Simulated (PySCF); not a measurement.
Gas-phase reaction: GeH₃Cl → GeH₂ + HCl

Method: PySCF energies (xtb for GFN2) plus ideal-gas RRHO corrections (1 bar). † marks an energy on the PBE0/def2-TZVP geometry and frequencies; other levels use their own. MP2 and CCSD(T) freeze the core. All species are closed-shell singlets. Ge: all electrons, no relativistic terms. GeH₂: computed as isolated molecules; such fragments, hydroxides, amides, oligomers or adducts are transient or little studied in the gas. MP2 isn't extrapolated to the basis-set limit; its ΔH°(298 K) is 239.0 kJ in def2-SVP and 247.8 kJ in def2-TZVPP. CCSD(T) isn't extrapolated to the basis-set limit; its ΔH°(298 K) is 218.6 kJ in def2-SVP and 229.7 kJ in def2-TZVPP. The harmonic model lacks anharmonicity and excited electronic states, which grow with temperature; levels with a mode under 35 cm⁻¹ are left out.

```json
[
 {"level": "BLYP/def2-TZVP†", "ΔE electronic, kJ": "204", "ΔH°(298 K), kJ": "193", "ΔS°(298 K), J/K": "143", "ΔG°(2000 K), kJ": "-87"},
 {"level": "CCSD(T)/def2-SVP†", "ΔE electronic, kJ": "230", "ΔH°(298 K), kJ": "219", "ΔS°(298 K), J/K": "143", "ΔG°(2000 K), kJ": "-61"},
 {"level": "GFN2-xTB", "ΔE electronic, kJ": "189", "ΔH°(298 K), kJ": "176", "ΔS°(298 K), J/K": "142", "ΔG°(2000 K), kJ": "-101"},
 {"level": "HF/def2-TZVP†", "ΔE electronic, kJ": "232", "ΔH°(298 K), kJ": "221", "ΔS°(298 K), J/K": "143", "ΔG°(2000 K), kJ": "-59"},
 {"level": "MP2/def2-SVP†", "ΔE electronic, kJ": "250", "ΔH°(298 K), kJ": "239", "ΔS°(298 K), J/K": "143", "ΔG°(2000 K), kJ": "-41"},
 {"level": "MP2/def2-TZVPP†", "ΔE electronic, kJ": "259", "ΔH°(298 K), kJ": "248", "ΔS°(298 K), J/K": "143", "ΔG°(2000 K), kJ": "-32"},
 {"level": "PBE/def2-SVP", "ΔE electronic, kJ": "238", "ΔH°(298 K), kJ": "227", "ΔS°(298 K), J/K": "143", "ΔG°(2000 K), kJ": "-51"},
 {"level": "PBE0/def2-QZVP†", "ΔE electronic, kJ": "241", "ΔH°(298 K), kJ": "230", "ΔS°(298 K), J/K": "143", "ΔG°(2000 K), kJ": "-50"},
 {"level": "LDA/def2-TZVP†", "ΔE electronic, kJ": "267", "ΔH°(298 K), kJ": "256", "ΔS°(298 K), J/K": "143", "ΔG°(2000 K), kJ": "-24"},
 {"level": "ωB97M-V/def2-TZVP†", "ΔE electronic, kJ": "235", "ΔH°(298 K), kJ": "224", "ΔS°(298 K), J/K": "143", "ΔG°(2000 K), kJ": "-56"},
 {"level": "ωB97X-V/def2-TZVP†", "ΔE electronic, kJ": "250", "ΔH°(298 K), kJ": "239", "ΔS°(298 K), J/K": "143", "ΔG°(2000 K), kJ": "-41"}
]
```
ΔH° is lowest at GFN2-xTB and highest at LDA/def2-TZVP†. No reference value is set beside these.
